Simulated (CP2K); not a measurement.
The C K edge of methylenecyclopropane was computed by TDDFT (CP2K XAS_TDP, aug-cc-pVDZ, TDA) at these levels: BHandHLYP, PBEh(45%) and PBEh(45%) + GW2X. The first three lines of C1 (bonded to C and 2 H) with a strength over 0.0015, energy in eV and strength:

```tsv
run	first	second	third
1	283.28 (0.051)	286.17 (0.005)	286.65 (0.021)
2	281.18 (0.047)	284.06 (0.004)	284.53 (0.018)
3	287.26 (0.046)	290.14 (0.004)	290.62 (0.017)
```

**Question.** Which run is which?

Run 1: BHandHLYP (50 % exact exchange). Run 2: PBEh(45%) (45 % exact exchange). Run 3: PBEh(45%) + GW2X (45 % exact exchange). Self-interaction lifts the core level, so the uncorrected lines rise with the share of exact exchange. The GW2X run keeps the spacings of its parent: 2.88 eV between the first two lines in run 3, 2.88 eV in run 2. Its shift is +6.08 eV, since the Kohn–Sham level at this share of exchange lies that far above the quasiparticle level.

Measured cost of this study's runs, whether or not they are used above (CP2K, core-level spectrum, C4H6, 10 atoms, basis aug-cc-pVDZ), all on 2 threads of Arm Neoverse V2, shared host:

| level | runs | wall time |
| --- | --- | --- |
| PBEh(45%), all-electron | 2 | 19 to 44 s each |
| BHandHLYP, all-electron | 1 | 46 s |

[Banner, clock and machine lines of the logs are left out without a mark of their own.]

[Logs are printed without paths, hosts, clocks, repeated set-up lines and the standing remarks that a program may print on its own settings, such as how far it seeks lower states.]

[Hosts, paths, dates, database ids (printed as entryN), source tags and the programs' standing remarks are cut or masked in the printed files.]
